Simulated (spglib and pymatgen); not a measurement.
**LiDy(PO₃)₄: one structure**

An unreduced description of a crystal follows.

```
LiDy(PO3)4
1.0
   -7.74177    -2.52574     8.87650
   -9.22909     0.98060     2.84668
    2.33203    -4.48706    -7.40226
Dy Li O P
2 2 24 8
Cartesian
-11.71586  -5.01036   4.68340
 -7.98211  -3.42420  -0.31080
 -7.23413  -5.18754   2.72160
 -3.23474  -4.22762  -1.19567
-13.13301  -3.25967   5.33902
 -5.21275  -2.07361   2.95653
 -4.17557  -5.59387  -0.05156
 -2.89325  -4.40928  -3.16461
 -6.29331  -3.82129   1.57749
-11.96741  -2.91890   8.34892
 -4.20359  -2.56699  -1.77011
-10.06259  -1.02860   3.42595
 -7.58816  -2.85450   5.97166
 -6.35703  -1.83093  -0.52158
 -8.47073  -2.95207   3.65592
 -8.56605  -2.37845   8.23080
 -7.57563  -5.00588   4.69054
 -5.59917  -4.07789  -3.98231
-13.55927  -0.99544   8.11895
-10.92124  -3.29943   2.94656
 -9.83109  -4.02930   5.52542
-10.54978  -6.16917   3.00996
 -6.56496  -5.17489  -0.96641
 -9.14819  -2.26539   1.36265
 -4.23486  -2.54965   0.69739
 -7.75261  -3.34184  -2.73378
 -8.77673  -5.13513   1.42605
 -0.63779  -5.38587  -3.99949
 -7.87308  -1.63713   6.98604
 -8.43716  -3.82109   5.02176
 -4.36375  -1.10701   3.90643
-12.33562  -1.50517   9.02562
 -4.92783  -3.29098   1.94215
 -9.42419   0.43449   3.52203
 -4.86404  -1.85625  -0.62366
 -9.69438  -2.44233   2.74925
```

Question: Find the space group, the conventional cell and the occupied Wyckoff positions.

Answer: Monoclinic, point group 2/m, Pearson symbol mS72; the primitive cell holds 36 atoms. Sites, in one of the equivalent choices of origin:

Space group C2/c (No. 15); a = 16.450 Å, b = 7.132 Å, c = 9.708 Å, α = 90.00°, β = 126.06°, γ = 90.00°

| atom | site | symmetry | x | y | z |
|---|---|---|---|---|---|
| Li | 4e | 2 | 0.0000 | 0.2068 | 0.2500 |
| Dy | 4e | 2 | 0.0000 | 0.7039 | 0.2500 |
| P | 8f | 1 | 0.1453 | 0.3501 | 0.1934 |
| P | 8f | 1 | 0.1370 | 0.0511 | 0.6163 |
| O | 8f | 1 | 0.1246 | 0.3834 | 0.0232 |
| O | 8f | 1 | 0.0720 | 0.4177 | 0.2270 |
| O | 8f | 1 | 0.3886 | 0.2883 | 0.3157 |
| O | 8f | 1 | 0.0667 | 0.0045 | 0.4290 |
| O | 8f | 1 | 0.2453 | 0.0791 | 0.6531 |
| O | 8f | 1 | 0.1554 | 0.1273 | 0.2324 |

Coordinates from mp-6413 of the Materials Project (computed, not measured). By spglib and pymatgen, symprec 0.01 Å.
